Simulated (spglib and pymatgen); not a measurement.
A powder of SmBi$_{3}$ is tetragonal.

Simulated powder pattern, Fe Kα, λ = 1.93735 Å (kinematic, ideal powder, no thermal factors, no anomalous dispersion; the 18 strongest lines at most, above 1 %, up to 2θ = 90°):

```tsv
2θ (°)	I/Imax (%)
26.02	1.5
39.83	100
40.06	25
49.22	28
65.26	26
72.16	9.8
72.62	19
85.74	27
85.89	13
86.48	3.3
```

Index the lines and give the lattice centring and cell parameters.

Centring I, a = 4.652 Å, b = 4.652 Å, c = 11.313 Å, α = 90.00°, β = 90.00°, γ = 90.00°. Lines: 26.02° (101), 39.83° (112), 40.06° (004), 49.22° (200), 65.26° (204), 72.16° (220), 72.62° (116), 85.74° (312), 85.89° (224), 86.48° (008). The structure behind the pattern has space group I4/mmm (No. 139); the lines alone need not fix it.

The structure is the DFT-relaxed one (GGA, GGA+U or r2SCAN) of Materials Project entry mp-972658. Worked out with spglib and pymatgen to 0.01 Å.
